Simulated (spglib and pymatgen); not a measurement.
CeCd$_{3}$: one structure

This cell was written in a non-standard basis with a shifted origin.

```xyz
4
Lattice="-3.6519 3.6519 0.0000 -3.6519 0.0000 3.6519 3.6519 0.0000 3.6519" Properties=species:S:1:pos:R:3 pbc="T T T"
Cd    -3.1474     1.0586     4.7915
Cd    -1.3214     2.8846     2.9655
Cd    -4.9733     2.8846     2.9655
Ce     0.5045     1.0586     4.7915
```

Q: What is the symmetry of this crystal? Give space group, standard cell and sites.

A: Cubic, point group m-3m, Pearson symbol cF16; the primitive cell holds 4 atoms. Sites, in one of the equivalent choices of origin:

Space group Fm-3m (No. 225); a = 7.304 Å, b = 7.304 Å, c = 7.304 Å, α = 90.00°, β = 90.00°, γ = 90.00°

| atom | site | symmetry | x | y | z |
|---|---|---|---|---|---|
| Ce | 4a | m-3m | 0.0000 | 0.0000 | 0.0000 |
| Cd | 4b | m-3m | 0.5000 | 0.5000 | 0.5000 |
| Cd | 8c | -43m | 0.2500 | 0.2500 | 0.2500 |

Structure: Materials Project mp-2863, relaxed with DFT. Worked out with spglib and pymatgen to 0.01 Å.
